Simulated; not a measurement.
**Na3Be (built on the sites of a database entry of CaTl3): following an unstable mode**

Which phase does Na3Be (built on the sites of a database entry of CaTl3) fall into along its unstable mode, and how much energy does it gain?

Method: DFT LDA, scalar-relativistic, plane waves, norm-conserving pseudopotentials.

The structure was built from a prototype and need not be the compound's stable phase.

## (1) Starting point

Symmetry: Pm-3m, No. 221, cubic system. The conventional cell has a = 4.570 Å, b = 4.570 Å, c = 4.570 Å, α = 90.00°, β = 90.00°, γ = 90.00°. Be has 12 Na at 3.23 Å nearest. Nearest to Na lie 8 Na at 3.23 Å and 4 Be at 3.23 Å. Farther neighbours are not listed.

As a file:

```cif
data_structure
_symmetry_space_group_name_H-M 'Pm-3m'
_symmetry_Int_Tables_number 221
_cell_length_a 4.5703
_cell_length_b 4.5703
_cell_length_c 4.5703
_cell_angle_alpha 90.000
_cell_angle_beta 90.000
_cell_angle_gamma 90.000
_cell_volume 95.47
loop_
_atom_site_label
_atom_site_type_symbol
_atom_site_symmetry_multiplicity
_atom_site_Wyckoff_symbol
_atom_site_fract_x
_atom_site_fract_y
_atom_site_fract_z
_atom_site_occupancy
Be1 Be 1 a 0.00000 0.00000 0.00000 1
Na1 Na 3 c 0.00000 0.50000 0.50000 1
```

## (2) Phonons on a q mesh

The cell comes from relaxations at this level that are not shown. Stability and thermal properties need the whole zone. Linear response on a 2×2×2 q mesh gives force constants as far as a supercell of that size would.

Contents of input.yaml:

```yaml
crystal:
  lattice:
    - [4.5703379561, 0.0, 0.0]
    - [0.0, 4.5703379561, 0.0]
    - [0.0, 0.0, 4.5703379561]
  atoms:
    - { symbol: Be, position: [0.0, 0.0, 0.0] }
    - { symbol: Na, position: [0.0, 0.5, 0.5] }
    - { symbol: Na, position: [0.5, 0.0, 0.5] }
    - { symbol: Na, position: [0.5, 0.5, 0.0] }
kpoints:
  mp_grid: { grid: [12, 12, 12] }
hamiltonian:
  xc: lda
  pseudopotentials: { kind: nc }
scf:
  occupations: { method: methfessel_paxton, width: 0.2 }
output:
  eigenvalues: true
phonons:
  method: dfpt
  qmesh: [2, 2, 2]
  temperatures: { t_max: 1000, t_step: 50 }
  qpath:
    path:
      - [[0.0, 0.0, 0.0], [0.0, 0.5, 0.0], [0.5, 0.5, 0.0], [0.0, 0.0, 0.0], [0.5, 0.5, 0.5], [0.0, 0.5, 0.0]]
      - [[0.5, 0.5, 0.5], [0.5, 0.5, 0.0]]
    npoints: 10
```

On the command line:

```console
> dft run input.yaml --threads 8 --pin off --max-ram 14336MiB --backend cpu --events-out ev --progress --plain --runs-dir out
```

The program printed:

```text
Engine: dft, aarch64-unknown-linux-gnu
Pseudopotentials: kind: nc
Pseudopotential: Be, nc, valence charge 4, recommended cutoff 1197.300995 eV (normal), Be.nc.paw (PseudoDojo's, or run here from an input of PseudoDojo's: the run reads no file of this project's for it)
Pseudopotential: Na, nc, valence charge 9, recommended cutoff 1197.300995 eV (normal), Na.nc.paw (PseudoDojo's, or run here from an input of PseudoDojo's: the run reads no file of this project's for it)
Functional definition: SPW92
  exchange = slater_x
  correlation = pw_c
Crystal: 4 atoms, lattice volume = 95.465 Å³
Basis set: ecut = 1197.300995 eV, 9045 PW (Γ), exchange–correlation on 108×108×108 points (8 copies of the dense FFT grid, shifted against one another)
Bands: 20, of which v1, the nominal top of the filled ones, is band 16 counted from 1 (15 counted from 0)
Symmetry: 48 space group operations
k-points: 84 of 1728
Non-local potential: Be, projectors of the file, l = 0: 2, l = 1: 2
Non-local potential: Na, projectors of the file, l = 0: 2, l = 1: 2
Initial density: superposition of atomic densities (chi_scale 0.1, normalization cell, long waves kept (reshape's long-wave potential 0.00 eV rms))
Initial wavefunctions: pseudopotential atomic-orbital guess
Functional: x = slater, c = lda
SCF iter   1: F=—  HF=-4097.921655 eV  |F-HF|=—  |Δ(HF+E_count)|=         —  Δρ=1.23e-2  dr2=8.93e-2  ethr=3.10e-3  ⟨swp⟩=6.0  Hψ=8481  notcnv=0
preconditioner: auto → Kerker (q_TF=auto, 2.262 Å⁻¹)  [metal: Δε(μ)=0.021 eV  Ē_g=4.507 eV  σ=0.200 eV  W_gap=0.09  n_scr=18 (ndim 8)  ℏωp=8.5 eV  f_vac=0.000  D(μ)=1.64/eV (n_scr^D=6)]
SCF iter   2: F=—  HF=-4097.907680 eV  |F-HF|=—  |Δ(HF+E_count)|=   1.40e-2  S|Δr|=    0.00e0  Δρ=6.76e-3  dr2=4.49e-2  ethr=2.88e-4  ⟨swp⟩=1.1  Hψ=2357  notcnv=0
SCF iter   3: F=—  HF=-4097.895385 eV  |F-HF|=—  |Δ(HF+E_count)|=   1.23e-2  S|Δr|=    0.00e0  Δρ=1.49e-3  dr2=1.32e-3  ethr=1.45e-4  ⟨swp⟩=2.1  Hψ=2859  notcnv=0
SCF iter   4: F=—  HF=-4097.895076 eV  |F-HF|=—  |Δ(HF+E_count)|=   3.09e-4  S|Δr|=    0.00e0  Δρ=1.47e-4  dr2=2.66e-5  ethr=4.26e-6  ⟨swp⟩=1.9  Hψ=1795  notcnv=0
SCF iter   5: F=—  HF=-4097.895068 eV  |F-HF|=—  |Δ(HF+E_count)|=   7.76e-6  S|Δr|=    0.00e0  Δρ=5.21e-5  dr2=3.33e-6  ethr=8.58e-8  ⟨swp⟩=2.2  Hψ=2201  notcnv=0
SCF iter   6: F=—  HF=-4097.895244 eV  |F-HF|=—  |Δ(HF+E_count)|=   1.76e-4  S|Δr|=    0.00e0  Δρ=1.96e-5  dr2=1.33e-7  ethr=1.07e-8  ⟨swp⟩=2.0  Hψ=1909  notcnv=0
SCF iter   7: F=—  HF=-4097.895244 eV  |F-HF|=—  |Δ(HF+E_count)|=   2.04e-8  S|Δr|=    0.00e0  Δρ=3.77e-6  dr2=1.27e-8  ethr=4.30e-10  ⟨swp⟩=2.5  Hψ=2834  notcnv=0
SCF iter   8: F=—  HF=-4097.895244 eV  |F-HF|=—  |Δ(HF+E_count)|=   2.07e-9  S|Δr|=    0.00e0  Δρ=1.05e-6  dr2=1.75e-9  ethr=4.10e-11  ⟨swp⟩=2.1  Hψ=2884  notcnv=0
SCF iter   9: F=—  HF=-4097.895244 eV  |F-HF|=—  |Δ(HF+E_count)|=  1.10e-10  S|Δr|=    0.00e0  Δρ=1.69e-7  dr2=3.04e-11  ethr=5.66e-12  ⟨swp⟩=1.8  Hψ=1746  notcnv=0
SCF iter  10: F=-4097.895244 eV  HF=-4097.895244 eV  |F-HF|=1.82e-12  |Δ(HF+E_count)|=  4.55e-12  S|Δr|=    0.00e0  Δρ=3.54e-8  dr2=1.38e-12  ethr=1.00e-12  ⟨swp⟩=6.6  Hψ=7109  notcnv=0
SCF 1 converged in 10 iterations: F = -4097.895244 eV  dr2 = 1.38e-12
phonons: the bands overlap, so this run is a metal and interpolates without the dipole-dipole term. If the crystal is really an insulator or semiconductor, its LO-TO splitting is missing
NSCF: frozen V_eff on 84 k-points
WARN: eigensolver did not converge (k=11): 1 band(s) unlocked after 20 sweeps at ethr=1.70e-12 eV (storage-precision floor; scheduled 1.00e-12 eV) (lowest unlocked band 19, counted from 0; max residual 1.75e-5 eV among the unlocked bands, 1.75e-5 eV over every band; other slots of this pass that fall short are told together in one closing line; warning suppressed until the next SCF loop or pass starts)
WARN: eigensolver did not converge in 12 slots of this pass, the one above among them; of largest residual over every band (k=27): 1 band(s) unlocked (lowest unlocked band 19, counted from 0; max residual 6.88e-5 eV among the unlocked bands, 6.88e-5 eV over every band); of lowest unlocked band (k=11): band 19
NSCF: frozen V_eff on 343 k-points
DFPT response loops at q = (0, 0, 0) (fractional): preconditioner auto → Kerker (q_TF=auto, 2.262 Å⁻¹) (partly filled bands, converged f_vac=0.000); β = 1.00, the filter's whole step (`scf.mixing.beta` (0.50) is not read by the response loops under this deck's `scf.mixing.preconditioner`; to damp them name `kerker` or `kerker_dos`, under which they read `scf.mixing.beta`, and type it under 1.00, their step now; both keys bind the ground state too); Broyden in place of MSR1
NSCF: frozen V_eff on 686 k-points
DFPT response loops at q = (0, 0, -0.5) (fractional): mixed as the last ones told, above
NSCF: frozen V_eff on 686 k-points
DFPT response loops at q = (0, -0.5, -0.5) (fractional): mixed as the last ones told, above
NSCF: frozen V_eff on 686 k-points
DFPT response loops at q = (-0.5, -0.5, -0.5) (fractional): mixed as the last ones told, above
SCF converged after 10 iterations
Stability not checked: this state was not tested for a lower state beside it, because cold or Methfessel-Paxton smearing, or corrected tetrahedra, fill the levels in a way that the test cannot read (fill_not_monotonic; see scf.lower_state_search)
Free energy (F): -4097.895244 eV
Harris-Foulkes:  -4097.895244 eV  (|F-HF|=1.82e-12)
Internal energy: -4097.896455 eV  (E = F + TS)
E sigma→0 (E₀):  -4097.895547 eV
Entropy (-TS):   0.001211 eV (0.303 meV/atom)
Fermi energy:    2.877584 eV
--- Per-component energies (eV) ---
  E_band       = -874.611911
  E_kinetic    = 2495.069775
  E_local      = -4358.925346  (includes V_loc(G=0)·N_el)
  E_nonlocal   = -1439.034327
  E_hartree    = 1611.341909
  E_xc         = -604.493438
  E_vxc        = -794.405804  (∫ρ·V_xc dr)
  E_ewald      = -1801.855027
  E_smearing   = 0.001211  (= −TS)
  E_closure    = 0.000000  (closes the sum)
  Σ components = -4097.895244   (vs F -4097.895244, Δ=0.00e0)
--- Band table (eV; the first three rows and the last of 84) ---
  k-point 0: bands = [... 12 lower, -21.6437, -1.8587, 4.1010, 4.1010, 4.1010, 4.2297, 6.5356, 6.5356]
  k-point 1: bands = [... 12 lower, -21.6442, -1.8119, 3.5078, 4.1311, 4.1311, 4.5794, 6.5765, 6.8811]
  k-point 2: bands = [... 12 lower, -21.6454, -1.6725, 2.7403, 4.2187, 4.2187, 4.8304, 6.6953, 7.6576]
  k-point 83: bands = [... 12 lower, -21.6205, 1.2800, 2.6857, 2.6857, 2.6857, 3.7963, 4.8464, 4.8464]
--- Phonons (Γ-DFPT): 3 representative perturbations + reference (Σ response iterations 9) ---
  ASR residual: 3.883e-5 → 0.000e0 eV/Å²; symmetrization residual: 2.410e-6 eV/Å²
  ASR residual per site (eV/Å²): 3.88e-5 9.92e-6 9.92e-6 9.92e-6
  Γ frequencies (cm⁻¹): 0.00 0.00 0.00 105.11 105.11 105.11 177.10 177.10 177.10 194.43 194.43 194.43
--- Phonons (arbitrary-q DFPT): 4 irreducible q on the 2×2×2 mesh ---
  q = [0.0000, 0.0000, 0.0000] (star 1, of the zone-centre solve; hermiticity 2.26e-6, symmetrization 4.24e-14): -0.00 0.00 0.00 105.11 105.11 105.11 177.10 177.10 177.10 194.43 194.43 194.43
  q = [0.0000, 0.0000, -0.5000] (star 3, 7 solved perturbations in 2107 linear systems a pass and spin channel, the states on 343 of 1728 k-point pairs; hermiticity 1.73e-6, symmetrization 4.27e-12, the responses' own estimated error 3.5e-5 eV/Å²): 80.97 80.97 101.50 101.76 101.76 122.39 150.92 170.25 170.25 177.79 177.79 184.44
  q = [0.0000, -0.5000, -0.5000] (star 3, 7 solved perturbations in 2107 linear systems a pass and spin channel, the states on 343 of 1728 k-point pairs; hermiticity 3.90e-7, symmetrization 2.56e-12, the responses' own estimated error 4.7e-5 eV/Å²): -22.34 102.62 106.30 106.30 115.74 115.74 157.36 159.49 167.63 175.99 175.99 189.22
  q = [-0.5000, -0.5000, -0.5000] (star 1, 3 solved perturbations in 735 linear systems a pass and spin channel, the states on 343 of 1728 k-point pairs; hermiticity 2.08e-8, symmetrization 3.88e-12, the responses' own estimated error 4.3e-5 eV/Å²): -24.43 -24.43 -24.43 102.01 102.01 133.68 133.68 133.68 184.69 184.69 184.69 220.38
  sum rule: each row above includes the acoustic sum rule's correction from the zone centre's row sums; it moved no ω² by more than (1.08 cm⁻¹)²
  mesh force constants: q→R imaginary residual 4.06e-18; ASR residual 3.883e-5 → 0.000e0 eV/Å²; symmetrization residual 1.332e-15 eV/Å²
  interpolated dispersion: 62 rows × 12 modes
  density of states and harmonic sums: on the 14×14×14 q-mesh, interpolated from the force constants of a 2×2×2 supercell (no non-analytic term)
  largest difference from the sums on the solved wave vectors: F 2.83e-1 eV, S 3.73e-4 and C_V 9.04e-5 eV/K
  zero-point energy: 0.097564 eV/cell   skipped modes (ω ≤ 0): 24, of them read as no rigid motion or as one in doubt: 21 (7.945e-2 modes/cell left out, lowest -24.43 cm⁻¹)   left out of the sums: 6.71e-3 of the cell's modes: C_V's classical limit lies that fraction below 3 k_B per atom; for a crystal, a wire or a layer, F and S can be off by more, and a phonons.interpolated_qmesh denser along its periods is the remedy for the sampling
```

It took 6.8 min on 8 threads of Arm Neoverse V2, shared host; peak memory 5.1 GiB.

This step gave:

| Quantity | Value |
| --- | --- |
| volume per atom | 23.87 Å³ |
| gap on the k-mesh | 0 eV |
| sum-rule residual before enforcement | 3.88e-5 eV/Å² |
| lowest frequency on the path | -24.43 cm⁻¹ |
| point group | m-3m |
| highest frequency on the path or at a solved wavevector | 220.4 cm⁻¹ |
| highest optical mode at the zone centre (no LO-TO term) | 194.4 cm⁻¹ |
| lowest optical zone-centre mode | 105.1 cm⁻¹ |
| lowest mode on the q mesh (acoustic modes at Γ apart) | -24.43 cm⁻¹ |

Frequencies (cm⁻¹) solved at each irreducible wavevector; negative means imaginary. Frequencies by wavevector, by row:

```
q in reciprocal lattice units  star  mode 1  mode 2  mode 3  mode 4  mode 10  mode 11  mode 12
                        0 0 0     1       0       0       0   105.1    194.4    194.4    194.4
                     0 0 -0.5     3      81      81   101.5   101.8    177.8    177.8    184.4
                  0 -0.5 -0.5     3   -22.3   102.6   106.3   106.3      176      176    189.2
               -0.5 -0.5 -0.5     1   -24.4   -24.4   -24.4     102    184.7    184.7    220.4
```

Interpolated from a 2×2×2 q mesh. The phonon branches at the labelled points (cm⁻¹):

```
    point  branch 1  branch 2  branch 3  branch 4  branch 9  branch 10  branch 11  branch 12
        Γ         0         0         0       105       177        194        194        194
  halfway        50        50        73       103       178        183        188        188
        X        81        81       102       102       170        178        178        184
  halfway        56        84        97       107       170        174        175        189
        M       -22       103       106       106       168        176        176        189
  halfway        44        72        89        98       177        180        182        189
        Γ         0         0         0       105       177        194        194        194
  halfway        51        51        73       120       168        180        180        201
        R       -24       -24       -24       102       185        185        185        220
  halfway        53        61        64       107       169        177        180        203
        X        81        81       102       102       170        178        178        184
jump to R       -24       -24       -24       102       185        185        185        220
  halfway       -23        58        58       102       179        180        180        210
        M       -22       103       106       106       168        176        176        189
```

Symmetry leaves 4 wavevectors to solve. The lowest mode among them, the acoustic zeros apart, lies at q = (-0.5, -0.5, -0.5) and is imaginary, 24.4i cm⁻¹, so the energy falls along it.

## (3) The mode frozen in, largest atomic shift 0 Å

The mode followed lies at q = (-0.5, -0.5, -0.5) with frequency 24.4i cm⁻¹ and is 3-fold degenerate, the softest among the wavevectors solved. At small amplitude the distorted cell has space group no. 167 by a symmetry search on the positions. The undistorted cell that holds it gives the zero of energy on the same k mesh.

System of this step: Na3Be (built on the sites of a database entry of CaTl3). Symmetry: Pm-3m, No. 221, cubic system. Conventional cell: a = 4.570 Å, b = 4.570 Å, c = 4.570 Å, α = 90.00°, β = 90.00°, γ = 90.00°. Be has 12 Na at 3.23 Å nearest. Nearest to Na lie 8 Na at 3.23 Å and 4 Be at 3.23 Å. Farther neighbours are not listed.

Contents of input.yaml:

```yaml
crystal:
  lattice:
    - [4.5703379561, 4.5703379561, 0.0]
    - [4.5703379561, 0.0, 4.5703379561]
    - [4.5703379561, 0.0, -4.5703379561]
  atoms:
    - { symbol: Be, position: [0.0, 0.5, 0.5] }
    - { symbol: Be, position: [0.0, 0.0, 0.0] }
    - { symbol: Na, position: [0.5, 0.0, 0.5] }
    - { symbol: Na, position: [0.5, 0.5, 0.0] }
    - { symbol: Na, position: [0.0, 1.0, 0.5] }
    - { symbol: Na, position: [0.0, 0.5, 0.0] }
    - { symbol: Na, position: [0.5, 0.5, 0.5] }
    - { symbol: Na, position: [0.5, 0.0, 0.0] }
kpoints:
  mp_grid: { grid: [8, 8, 8] }
hamiltonian:
  xc: lda
  pseudopotentials: { kind: nc }
scf:
  occupations: { method: methfessel_paxton, width: 0.2 }
output:
  forces: true
  stress: true
  eigenvalues: true
```

The program printed:

```text
[...]
Crystal: 8 atoms, lattice volume = 190.930 Å³
Basis set: ecut = 1197.300995 eV, 18053 PW (Γ)
Bands: 39, of which v1, the nominal top of the filled ones, is band 31 counted from 1 (30 counted from 0)
Symmetry: 96 space group operations
[...]
k-points: 29 of 512
[...]
k-point 0: bands = [... 27 lower, 1.2850, 2.6889, 2.6889, 2.6889, 3.7909, 4.1038, 4.1038, 4.1038, ... 4 higher]
  k-point 1: bands = [... 27 lower, 1.0903, 2.6301, 2.6731, 2.6731, 3.5361, 3.6303, 3.9111, 3.9111, ... 4 higher]
  k-point 2: bands = [... 27 lower, 0.5892, 2.4322, 2.6631, 2.6631, 3.0283, 3.5256, 3.5256, 3.8716, ... 4 higher]
  k-point 28: bands = [... 27 lower, -0.2158, 0.8045, 0.8045, 3.0948, 3.0948, 4.1265, 4.1265, 4.9202, ... 4 higher]
[key lines of the parts left out:]
SCF converged after 7 iterations
Free energy (F): -8195.790492 eV
Fermi energy:    2.898469 eV
P = ⅓ Tr σ = -0.0219 GPa (-0.219 kbar)
```

Wall time 4 s (8 threads); peak memory 1.7 GiB.

This step gave:

```
pressure                         : -0.02189 GPa
energy from the undistorted cell : 0 meV/atom
```

The run ends at a pressure of -0.02 GPa.

## (4) The mode frozen in, largest atomic shift 0.14 Å

The atoms are moved along the unstable eigenvector, the largest shift by 0.14 Å, with the cell fixed.

input.yaml, the sections that differ from step 3:

```yaml
crystal:
  lattice:
    - [4.5703379561, 4.5703379561, 0.0]
    - [4.5703379561, 0.0, 4.5703379561]
    - [4.5703379561, 0.0, -4.5703379561]
  atoms:
    - { symbol: Be, position: [0.0, 0.5, 0.5] }
    - { symbol: Be, position: [0.0, 0.0, 0.0] }
    - { symbol: Na, position: [0.4783396873, 0.0216603127, 0.5] }
    - { symbol: Na, position: [0.5216603127, 0.4783396873, 0.0] }
    - { symbol: Na, position: [0.0, 0.9783396873, 0.5] }
    - { symbol: Na, position: [0.0, 0.5216603127, 0.0] }
    - { symbol: Na, position: [0.5216603127, 0.5, 0.5] }
    - { symbol: Na, position: [0.4783396873, 0.0, 0.0] }
# kpoints, hamiltonian, scf, output: as in step 3
```

The program printed:

```text
[...]
Crystal: 8 atoms, lattice volume = 190.930 Å³
Basis set: ecut = 1197.300995 eV, 18053 PW (Γ)
Bands: 39, of which v1, the nominal top of the filled ones, is band 31 counted from 1 (30 counted from 0)
Symmetry: 12 space group operations
[...]
k-points: 65 of 512
[...]
k-point 0: bands = [... 27 lower, 1.2748, 2.6865, 2.6867, 2.6867, 3.8047, 4.0934, 4.0934, 4.1015, ... 4 higher]
  k-point 1: bands = [... 27 lower, 1.0815, 2.6269, 2.6709, 2.6709, 3.5342, 3.6416, 3.9038, 3.9038, ... 4 higher]
  k-point 2: bands = [... 27 lower, 0.5829, 2.4299, 2.6609, 2.6609, 3.0263, 3.5213, 3.5213, 3.8794, ... 4 higher]
  k-point 64: bands = [... 27 lower, -0.1488, 0.5941, 1.6869, 1.9543, 3.6564, 4.1697, 4.1786, 4.9112, ... 4 higher]
[key lines of the parts left out:]
SCF converged after 7 iterations
Free energy (F): -8195.792652 eV
Fermi energy:    2.896658 eV
P = ⅓ Tr σ = 0.0247 GPa (0.247 kbar)
```

Elapsed: 9.2 s, on 8 threads; peak memory 2.2 GiB; 71 s of CPU time.

This step gave:

```yaml
pressure: 0.02469 GPa
energy_from_the_undistorted_cell: -0.277 meV/atom
```

The energy, extrapolated to zero smearing, is -0.28 meV/atom against the undistorted cell.

The run ends at a pressure of 0.02 GPa, with forces up to 0.0027 eV/Å.

## (5) Energy along the mode, all amplitudes (two of the runs are shown above)

An imaginary frequency means negative curvature, so the energy should fall and then rise again as anharmonic terms take over.

This step gave:

```yaml
depth_at_the_lowest_point_sampled: 0.277 meV/atom
largest_atomic_shift_at_that_point: 0.14 Å
```

Table of energy from the parent by largest atomic shift:

```
largest atomic shift (Å)  energy from the parent (meV/atom)
                   0.000                                  0
                   0.040                             -0.032
                   0.080                             -0.118
                   0.140                             -0.277
                   0.220                             -0.228
                   0.320                               1.32
                   0.450                               9.20
```

Displacement at unit largest shift by atom:

```
atom   x (Å)   y (Å)   z (Å)   size
 Be1   0.000   0.000   0.000  0.000
 Be2   0.000   0.000   0.000  0.000
 Na3   0.000  -0.707   0.707  1.000
 Na4   0.000   0.707  -0.707  1.000
 Na5  -0.707   0.000  -0.707  1.000
 Na6   0.707   0.000   0.707  1.000
 Na7   0.707   0.707   0.000  1.000
 Na8  -0.707  -0.707   0.000  1.000
```

The lowest of the steps tried is at 0.14 Å, 0.277 meV/atom below the parent; the bottom of the well need not coincide with a step.

[end of part 1 of 2]

[Logs are printed without paths, hosts, clocks, repeated set-up lines and the standing remarks that a program may print on its own settings, such as how far it seeks lower states.]

[Hosts, paths, dates, database ids (printed as entryN), source tags and the programs' standing remarks are cut or masked in the printed files.]
